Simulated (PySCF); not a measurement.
Delta-SCF ions had no search for a lower state. 

HNa, SMILES `[NaH]` (charge 0, multiplicity 1)

These are PBE-D3(BJ)/def2-TZVP // PBE0-D3(BJ)/def2-TZVP in PySCF values and carry that method's errors.

```yaml
HOMO: -4.25 eV
dipole_moment: 5.76 D
LUMO: -1.83 eV
HOMO–LUMO gap: 2.42 eV
vertical ionisation energy (Delta-SCF): 7.36 eV
total_energy: -162.7279 Ha
cost: roughly 4 core-seconds
```

Bonded distances (Å): Na1–H2 1.892.
